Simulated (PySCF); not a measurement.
Gas-phase reaction: 2 C2H4 = C4H8 (cis-2-butene)

Computed with PySCF and rigid-rotor harmonic-oscillator thermochemistry at 1 bar. Table values come from the NASA 1993 polynomials. † marks an energy on the PBE0/def2-TZVP geometry and frequencies; other levels use their own. MP2 and CCSD(T) freeze the core. 6-31G* has spherical d functions here. All species are closed-shell singlets. B3LYP is the form with VWN-RPA correlation. MP2 isn't extrapolated to the basis-set limit. CCSD(T) isn't extrapolated to the basis-set limit. The table's entry may be an old estimate for C4H8 (cis-2-butene) (not checked at source).

```
level               ΔH°(298 K), kJ
------------------  --------------
table                       -112.4
B3LYP/6-31G*                -119.3
B3LYP/def2-TZVP†             -96.2
CCSD(T)/def2-SVP†                ?
HF/6-31G*                   -104.1
MP2/def2-TZVPP†             -123.3
PBE/def2-SVP                     ?
PBE0/def2-SVP†                   ?
LDA/def2-TZVP†              -167.7
ωB97X-V/def2-TZVP†               ?
```

**Question.** Some entries are withheld; supply them.

**Answer.** 
- CCSD(T)/def2-SVP†, ΔH°(298 K), kJ: -117.0
- PBE/def2-SVP, ΔH°(298 K), kJ: -136.4
- PBE0/def2-SVP†, ΔH°(298 K), kJ: -145.1
- ωB97X-V/def2-TZVP†, ΔH°(298 K), kJ: -125.2
